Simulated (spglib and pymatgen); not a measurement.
```cif
data_Dy2Ge4Ni4
_chemical_formula_sum 'Dy2 Ni4 Ge4'
_space_group_name_H-M_alt 'I4/mmm'
_space_group_IT_number 139
_space_group_name_Hall '-I 4 2'
_cell_length_a 4.03568
_cell_length_b 4.03568
_cell_length_c 9.68786
_cell_angle_alpha 90.000
_cell_angle_beta 90.000
_cell_angle_gamma 90.000
loop_
_atom_site_label
_atom_site_type_symbol
_atom_site_symmetry_multiplicity
_atom_site_Wyckoff_symbol
_atom_site_fract_x
_atom_site_fract_y
_atom_site_fract_z
_atom_site_occupancy
Dy1 Dy 2 a 0.00000 0.00000 0.00000 1
Ni1 Ni 4 d 0.00000 0.50000 0.25000 1
Ge1 Ge 4 e 0.00000 0.00000 0.37118 1
```

How many optical modes are there at Γ, of which symmetry, and which show in IR and Raman spectra?

Point group 4/mmm, 5 atoms in the primitive cell, 15 modes. Γ = A1g + B1g + 2Eg + 3A2u + 3Eu. Acoustic: A2u + Eu. IR active: 2A2u + 2Eu. Raman active: A1g + B1g + 2Eg. Silent: none. (Labels as in phonopy's character tables, standard setting.)

Structure: Materials Project mp-21415, relaxed with DFT. (spglib and pymatgen; tolerance 0.01 Å.)
